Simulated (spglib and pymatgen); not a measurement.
**Yb(Al$_{2}$Fe)$_{4}$ structure problem**

Space group I4/mmm (No. 139); a = 8.6719 Å, b = 8.6719 Å, c = 5.0307 Å, α = 90.00°, β = 90.00°, γ = 90.00°

```tsv
atom	site	symmetry	x	y	z
Yb	2a	4/mmm	0.0000	0.0000	0.0000
Al	8i	m2m.	0.0000	0.3381	0.0000
Al	8j	m2m.	0.0000	0.2248	0.5000
Fe	8f	..2/m	0.2500	0.2500	0.2500
```

List the strongest reflections for Ag Kα radiation (λ = 0.560885 Å).

Simulated powder pattern, Ag Kα, λ = 0.560885 Å (kinematic, ideal powder, no thermal factors, no anomalous dispersion; the 30 strongest lines at most, above 1 %, up to 2θ = 30°):

```
2θ (°)  I/Imax (%)          hkl
------  ----------  -----------
5.24            49        (110)
7.39            49        (101)
10.48           66        (211)
10.50           41        (220)
11.74           31        (310)
12.85           48        (301)
13.84           11        (112)
14.81          100        (202)
14.85           80        (321)
14.86           71        (400)
15.77           12        (330)
16.58           16        (222)
17.40           23        (312)
19.70           18  (431)+(501)
20.37           12        (332)
21.00           11        (213)
21.04           44        (422)
21.08           17        (440)
21.74          8.8        (530)
22.30           10        (303)
22.96          9.2        (512)
23.53           22        (323)
23.60           14        (611)
23.60           16        (620)
25.31           11        (532)
25.77          9.3        (004)
25.86           27        (602)
25.89           23        (631)
29.88           16        (404)
29.96           22        (642)
```

Coordinates from mp-1104202 of the Materials Project (computed, not measured). (spglib and pymatgen; tolerance 0.01 Å.)
